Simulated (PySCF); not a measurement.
Gas-phase reaction: 3 BH → BH3 + 2 B

Method: PySCF energies plus ideal-gas RRHO corrections (1 bar). Table values come from the NASA 1993 polynomials. † marks an energy on the PBE0/def2-TZVP geometry and frequencies. CCSD(T) freezes the core. Open shells (unrestricted): B (multiplicity 2, electronic degeneracy 6); the rest are closed-shell singlets. Spin-orbit splitting is ignored; it lowers the true energy and changes the entropy of B. B3LYP is the form with VWN-RPA correlation. CCSD(T) isn't extrapolated to the basis-set limit; its ΔH°(298 K) is -90.5 kJ in def2-SVP and -87.1 kJ in def2-TZVPP. The harmonic model lacks anharmonicity and excited electronic states, which grow with temperature; levels with a mode under 35 cm⁻¹ are left out. The table's entry may be an old estimate for BH, BH3 (not checked at source).

ΔH° and ΔS° at 298 K: table -101 kJ, -21 J/K; B3LYP/def2-TZVP† -116 kJ, -20 J/K; BLYP/def2-TZVP† -108 kJ, -20 J/K; CCSD(T)/def2-SVP† -90 kJ, -20 J/K.

Problem. With the heat capacities included, give log10 K at 800, 1200, 1600, 2000, 2500 K for each.

Solution. 
```csv
T (K),table,B3LYP/def2-TZVP†,BLYP/def2-TZVP†,CCSD(T)/def2-SVP†
800,5.4,6.4,5.9,4.8
1200,3.1,3.9,3.6,2.8
1600,2.0,2.7,2.4,1.8
2000,1.3,1.9,1.7,1.3
2500,0.8,1.4,1.2,0.9
```
Ten kJ in ΔG° is worth 0.65 decades in K at 800 K and 0.21 at 2500 K. Holding ΔH° and ΔS° at their 298 K values would give 1.0 (table), 1.4 (B3LYP/def2-TZVP†), 1.2 (BLYP/def2-TZVP†) at 2500 K.
